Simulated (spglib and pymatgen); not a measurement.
Space group P6₃/mcm (No. 193); a = 8.757 Å, b = 8.757 Å, c = 5.974 Å, α = 90.00°, β = 90.00°, γ = 120.00°

| atom | site | symmetry | x | y | z |
|---|---|---|---|---|---|
| Zr | 6g | m2m | 0.2934 | 0.2934 | 0.2500 |
| Zr | 4d | 3.2 | 0.3333 | 0.6667 | 0.0000 |
| In | 6g | m2m | 0.3684 | 0.3684 | 0.7500 |
| Ag | 2b | -3.m | 0.0000 | 0.0000 | 0.0000 |

Q: Compute the powder pattern for Cu Kα radiation (λ = 1.54184 Å).

A: Simulated powder pattern, Cu Kα, λ = 1.54184 Å (kinematic, ideal powder, no thermal factors, no anomalous dispersion; the 30 strongest lines at most, above 1 %, up to 2θ = 90°):

```csv
2θ (°),d (Å),I/Imax (%),hkl
23.46,3.792,1.2,(2 0 -2 0)
25.22,3.532,2.8,(1 1 -2 1)
29.92,2.987,8.4,(0002)
34.71,2.584,27,(2 1 -3 1)
35.51,2.528,100,(3 0 -3 0)
36.41,2.467,96,(1 1 -2 2)
45.73,1.984,11,(3 1 -4 1)
47.10,1.930,7.0,(3 0 -3 2)
51.77,1.766,29,(2 2 -4 2)
54.97,1.671,5.5,(3 2 -5 1)
56.25,1.635,6.4,(2 1 -3 3)
62.16,1.493,7.9,(0004)
63.77,1.460,11,(3 3 -6 0)
64.36,1.448,25,(4 1 -5 2)
64.43,1.446,3.7,(3 1 -4 3)
67.17,1.394,9.9,(4 2 -6 1)
70.97,1.328,7.9,(5 1 -6 1)
72.09,1.310,2.4,(3 2 -5 3)
73.25,1.292,1.4,(4 2 -6 2)
73.68,1.286,23,(3 0 -3 4)
75.16,1.264,5.2,(6 0 -6 0)
78.34,1.221,1.4,(4 3 -7 1)
83.02,1.163,5.5,(4 2 -6 3)
85.52,1.135,3.7,(6 1 -7 1)
86.51,1.125,8.2,(5 2 -7 2)
86.58,1.124,4.8,(5 1 -6 3)
88.71,1.103,1.8,(2 1 -3 5)
```

Structure: Materials Project mp-1190397, relaxed with DFT. Worked out with spglib and pymatgen to 0.01 Å.
